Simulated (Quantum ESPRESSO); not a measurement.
Field gradients of Cs₂KInF₆ from a PBE PAW density (pw.x of a modified build of Quantum ESPRESSO, JTH datasets) with the all-electron reconstruction of Petrilli and co-workers, 22.5 Ha, k-mesh 4×4×4 through Γ:

```xyz
10
Lattice="0.0000 4.7263 4.7263 4.7263 0.0000 4.7263 4.7263 4.7263 0.0000" Properties=species:S:1:pos:R:3 pbc="T T T"
K      4.7263     4.7263     4.7263
Cs     2.3632     2.3632     2.3632
Cs     7.0895     7.0895     7.0895
In     0.0000     0.0000     0.0000
F      7.3355     4.7263     4.7263
F      2.1172     4.7263     4.7263
F      4.7263     7.3355     4.7263
F      4.7263     2.1172     4.7263
F      4.7263     4.7263     7.3355
F      4.7263     4.7263     2.1172
```
The geometry is a computed Materials Project entry, not a measured one. It is Cs2KInF6 in Fm-3m; whether this form has been observed was not checked. Stability against distortions was not tested.

Vzz is the sum of three terms, each taken along its main axis: the smooth valence density, the ions (nucleus and frozen core) with the augmentation charges of all other spheres, and the all-electron minus smooth density in the atom's own sphere. The split hangs on the datasets.  Cores are frozen. Against all-electron runs on small test molecules, this scheme's |Vzz| missed by −6 to +4 % (−29 % in KF) on F.

| site | smooth valence density | ions and other spheres | own sphere | Vzz (a.u.) |
|---|---|---|---|---|
| F (atoms 5, 6, 7, 8, 9, 10) | -0.199 | 0.340 | [?] | [?] |

Problem. Some entries are withheld; supply them.

Solution. 
- F (atoms 5, 6, 7, 8, 9, 10), own sphere: 0.648
- F (atoms 5, 6, 7, 8, 9, 10), Vzz (a.u.): 0.789
